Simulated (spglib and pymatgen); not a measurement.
Film: Ce2ZnNi2, Immm (No. 71), a = 4.3802 Å, b = 5.4315 Å, c = 7.8723 Å, α = β = γ = 90.00°.

Substrate: TiO2, P4₂/mnm (No. 136), a = b = 4.5998 Å, c = 2.9592 Å, α = β = γ = 90.00°; face (110).

Task: How well do low-index faces of Ce2ZnNi2 match TiO2 (110)? Give a small common cell within about 3 % in length and 1 % in angle.

Result: This is not unique; one that fits is lattice matching after Zur and McGill, cells up to 250 Å², about 3 % in length and 1 % in angle, strain as put on the film; geometry alone, chemistry at the interface ignored.

| film face | film meshes | substrate meshes | area (Å²) | side 1 (Å) | side 2 (Å) | angle (°) | strain 1 (%) | strain 2 (%) |
|---|---|---|---|---|---|---|---|---|
| (100) | none | – | – | – | – | – | – | – |
| (010) | 6 | 11 | 211.8 | 8.79 | 24.46 | 79.8 | +0.4 | +1.8 |
| (001) | none | – | – | – | – | – | – | – |
| (110) | 4 | 6 | 115.5 | 7.15 | 16.16 | 89.3 | +2.4 | +2.7 |

TiO2: Coordinates from mp-2657 of the Materials Project (computed, not measured).

The structure is the DFT-relaxed one (GGA, GGA+U or r2SCAN) of Materials Project entry mp-574021. Worked out with spglib and pymatgen to 0.01 Å.
